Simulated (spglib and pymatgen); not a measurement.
Simulated powder pattern, Co Kα, λ = 1.79026 Å (kinematic, ideal powder, no thermal factors, no anomalous dispersion; the 14 strongest lines at most, above 1 %, up to 2θ = 90°):

```csv
2θ (°),I/Imax (%)
28.05,32
28.20,83
28.25,21
29.66,31
30.16,43
31.48,30
31.62,20
34.75,87
35.28,100
39.16,41
40.11,39
40.34,20
47.23,23
54.11,22
```

Task: To which candidate does the pattern belong?
A) Ba3(AlP2)2, Pnma (No. 62), a = 7.3362 Å, b = 11.6123 Å, c = 11.6889 Å, α = β = γ = 90.00°
B) AlPO4, R-3, hexagonal axes (No. 148), a = b = 20.8517 Å, c = 5.0045 Å, α = β = 90.00°, γ = 120.00°
C) AlPI8, Pna2₁ (No. 33), a = 11.3162 Å, b = 10.7655 Å, c = 15.8578 Å, α = β = γ = 90.00°
D) Ba3(AlAs2)2, Pnma (No. 62), a = 7.5262 Å, b = 11.9055 Å, c = 11.9602 Å, α = β = γ = 90.00°

Result: A, Ba3(AlP2)2, Pnma (No. 62), a = 7.3362 Å, b = 11.6123 Å, c = 11.6889 Å, α = β = γ = 90.00°

Other candidates: AlPI8, DFT-relaxed, Materials Project mp-568423; Ba3(AlAs2)2, DFT-relaxed, Materials Project mp-1202519; AlPO4, DFT-relaxed, Materials Project mp-557604.

Structure: Materials Project mp-1202948, relaxed with DFT. (spglib and pymatgen; tolerance 0.01 Å.)
